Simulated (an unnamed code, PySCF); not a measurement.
This singlet lies 1.94 eV below the relaxed triplet at the level frozen-core CCSD(T)/aug-cc-pVTZ // PBE0-D3(BJ)/def2-TZVPD (unnamed code).

Cartesian coordinates (Å):
SMILES: [Al-]([F])[F]
```xyz
3

F      1.3417    -0.3572     0.0000
Al    -0.0025     0.7236     0.0000
F     -1.3392    -0.3665     0.0000
```
Charge -1, spin multiplicity 1.

**Question.** Give the total energy and HOMO at the level PBE0-D3(BJ)/def2-TZVPD in PySCF.

**Answer.** 
```json
{
 "total_energy": "-442.0896 Ha",
 "HOMO": "-0.26 eV"
}
```
